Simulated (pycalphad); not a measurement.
An equivalent pycalphad script:

```python
from pycalphad import Database, equilibrium, calculate, variables as v
import numpy as np
db = Database('COST507.tdb')
comps = ['CU', 'AL', 'VA']
phases = ['ALCU_DELTA', 'ALCU_EPSILON', 'ALCU_ETA', 'ALCU_PRIME', 'ALCU_THETA', 'ALCU_ZETA', 'BCC_A2', 'FCC_A1', 'GAMMA_D83', 'GAMMA_H', 'LIQUID']
eq = equilibrium(db, comps, phases, {v.X('AL'): 0.159, v.T: np.arange(1500, 499, -50), v.P: 101325, v.N: 1}, output=['HM', 'SM'])
```

All values are pycalphad results on the COST 507 light-alloy database (1999) (1 atm), not direct measurements. The data set is of 1999 and partly superseded. Amounts are mole fractions of atoms. Diffusion is slow at the low end, where real alloys seldom reach equilibrium.

Results at three of the temperatures:

```
T = 1400.00 K, P = 101325 Pa, N = 1 mol of atoms
G = -89379 J/mol, H = 31773 J/mol, S = 86.54 J/(mol K)  (SER reference)
chemical potentials (J/mol): Cu -79736, Al -140380
phase             fraction      x(Cu)      x(Al)
LIQUID              1.0000     0.8410     0.1590
```

```
T = 1000.00 K, P = 101325 Pa, N = 1 mol of atoms
G = -59417 J/mol, H = 8481 J/mol, S = 67.90 J/(mol K)  (SER reference)
chemical potentials (J/mol): Cu -51170, Al -103038
phase             fraction      x(Cu)      x(Al)
FCC_A1              1.0000     0.8410     0.1590
```

```
T = 950.00 K, P = 101325 Pa, N = 1 mol of atoms
G = -56059 J/mol, H = 7021 J/mol, S = 66.40 J/(mol K)  (SER reference)
chemical potentials (J/mol): Cu -47885, Al -99299
phase             fraction      x(Cu)      x(Al)
FCC_A1              1.0000     0.8410     0.1590
```

Changes of the phase set, refined by bisection:

```csv
T (K),phases above,phases below
1322.7,liquid,fcc + liquid
1312.5,fcc + liquid,fcc
```

FCC_A1 is fcc.
